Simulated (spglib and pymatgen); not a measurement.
```cif
data_F16O8Rb8V4
_chemical_formula_sum 'Rb8 V4 O8 F16'
_space_group_name_H-M_alt 'Cmcm'
_space_group_IT_number 63
_space_group_name_Hall '-C 2c 2'
_cell_length_a 8.53816
_cell_length_b 8.76892
_cell_length_c 9.29606
_cell_angle_alpha 90.000
_cell_angle_beta 90.000
_cell_angle_gamma 90.000
loop_
_atom_site_label
_atom_site_type_symbol
_atom_site_symmetry_multiplicity
_atom_site_Wyckoff_symbol
_atom_site_fract_x
_atom_site_fract_y
_atom_site_fract_z
_atom_site_occupancy
Rb1 Rb 8 e 0.24776 0.00000 0.00000 1
V1 V 4 c 0.00000 0.25365 0.25000 1
O1 O 4 c 0.00000 0.06248 0.25000 1
O2 O 4 c 0.00000 0.47959 0.25000 1
F1 F 8 f 0.00000 0.26267 0.04562 1
F2 F 8 g 0.21554 0.28980 0.25000 1
```

### Question
Which lines does a powder of this crystal give with Co Kα radiation (λ = 1.79026 Å)?

### Answer
Simulated powder pattern, Co Kα, λ = 1.79026 Å (kinematic, ideal powder, no thermal factors, no anomalous dispersion; the 30 strongest lines at most, above 1 %, up to 2θ = 90°):

```json
[
 {"2θ (°)": "20.18", "d (Å)": "5.110", "I/Imax (%)": "88", "hkl": "(111)"},
 {"2θ (°)": "22.21", "d (Å)": "4.648", "I/Imax (%)": "16", "hkl": "(002)"},
 {"2θ (°)": "23.56", "d (Å)": "4.384", "I/Imax (%)": "12", "hkl": "(020)"},
 {"2θ (°)": "24.21", "d (Å)": "4.269", "I/Imax (%)": "14", "hkl": "(200)"},
 {"2θ (°)": "32.60", "d (Å)": "3.189", "I/Imax (%)": "77", "hkl": "(022)"},
 {"2θ (°)": "33.08", "d (Å)": "3.144", "I/Imax (%)": "68", "hkl": "(202)"},
 {"2θ (°)": "34.03", "d (Å)": "3.059", "I/Imax (%)": "73", "hkl": "(220)"},
 {"2θ (°)": "41.02", "d (Å)": "2.555", "I/Imax (%)": "100", "hkl": "(222)"},
 {"2θ (°)": "45.31", "d (Å)": "2.324", "I/Imax (%)": "39", "hkl": "(004)"},
 {"2θ (°)": "48.20", "d (Å)": "2.192", "I/Imax (%)": "29", "hkl": "(040)"},
 {"2θ (°)": "49.59", "d (Å)": "2.135", "I/Imax (%)": "31", "hkl": "(400)"},
 {"2θ (°)": "52.02", "d (Å)": "2.041", "I/Imax (%)": "6.7", "hkl": "(204)"},
 {"2θ (°)": "53.67", "d (Å)": "1.983", "I/Imax (%)": "7.1", "hkl": "(042)"},
 {"2θ (°)": "57.86", "d (Å)": "1.850", "I/Imax (%)": "26", "hkl": "(224)"},
 {"2θ (°)": "59.71", "d (Å)": "1.798", "I/Imax (%)": "25", "hkl": "(242)"},
 {"2θ (°)": "60.42", "d (Å)": "1.779", "I/Imax (%)": "6.7", "hkl": "(115)"},
 {"2θ (°)": "60.61", "d (Å)": "1.774", "I/Imax (%)": "24", "hkl": "(422)"},
 {"2θ (°)": "68.29", "d (Å)": "1.595", "I/Imax (%)": "17", "hkl": "(044)"},
 {"2θ (°)": "69.42", "d (Å)": "1.572", "I/Imax (%)": "18", "hkl": "(404)"},
 {"2θ (°)": "71.65", "d (Å)": "1.529", "I/Imax (%)": "16", "hkl": "(440)"},
 {"2θ (°)": "75.58", "d (Å)": "1.461", "I/Imax (%)": "9.7", "hkl": "(026)"},
 {"2θ (°)": "75.85", "d (Å)": "1.456", "I/Imax (%)": "8.8", "hkl": "(206)"},
 {"2θ (°)": "79.89", "d (Å)": "1.394", "I/Imax (%)": "6.2", "hkl": "(062)"},
 {"2θ (°)": "80.69", "d (Å)": "1.383", "I/Imax (%)": "9.2", "hkl": "(260)"},
 {"2θ (°)": "80.73", "d (Å)": "1.382", "I/Imax (%)": "8.7", "hkl": "(226)"},
 {"2θ (°)": "82.27", "d (Å)": "1.361", "I/Imax (%)": "6.5", "hkl": "(602)"},
 {"2θ (°)": "82.80", "d (Å)": "1.354", "I/Imax (%)": "7.1", "hkl": "(620)"},
 {"2θ (°)": "84.97", "d (Å)": "1.325", "I/Imax (%)": "6.4", "hkl": "(262)"},
 {"2θ (°)": "87.07", "d (Å)": "1.300", "I/Imax (%)": "8.4", "hkl": "(622)"},
 {"2θ (°)": "88.96", "d (Å)": "1.278", "I/Imax (%)": "16", "hkl": "(444)"}
]
```

Coordinates from mp-1188203 of the Materials Project (computed, not measured). Worked out with spglib and pymatgen to 0.01 Å.
